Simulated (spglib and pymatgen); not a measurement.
# KNdO2 in R-3m

```cif
data_K3Nd3O6
_chemical_formula_sum 'K3 Nd3 O6'
_space_group_name_H-M_alt 'R-3m :H'
_space_group_IT_number 166
_space_group_name_Hall '-R 3 2"'
_cell_length_a 3.62215
_cell_length_b 3.62215
_cell_length_c 18.69969
_cell_angle_alpha 90.000
_cell_angle_beta 90.000
_cell_angle_gamma 120.000
loop_
_atom_site_label
_atom_site_type_symbol
_atom_site_symmetry_multiplicity
_atom_site_Wyckoff_symbol
_atom_site_fract_x
_atom_site_fract_y
_atom_site_fract_z
_atom_site_occupancy
K1 K 3 a 0.00000 0.00000 0.00000 1
Nd1 Nd 3 b 0.00000 0.00000 0.50000 1
O1 O 6 c 0.00000 0.00000 0.23104 1
```

Question: What layers does a cut along (100) meet, and what is the surface unit cell?

Answer: Surface mesh 3.622 Å × 18.700 Å, angle 90.0°, area 67.73 Å². The stacking repeats (up to a lateral shift) every 1.046 Å. Layers (atoms within 0.1 Å grouped), per mesh:

```csv
layer,height (Å),atoms,formal charge,gap to next (Å)
1,0.00,Nd K O2,0,1.05
```

With formal charges K +1, Nd +3, O -2: every layer is neutral, Tasker type I (non-polar).

Coordinates from mp-754158 of the Materials Project (computed, not measured). (spglib and pymatgen; tolerance 0.01 Å.)
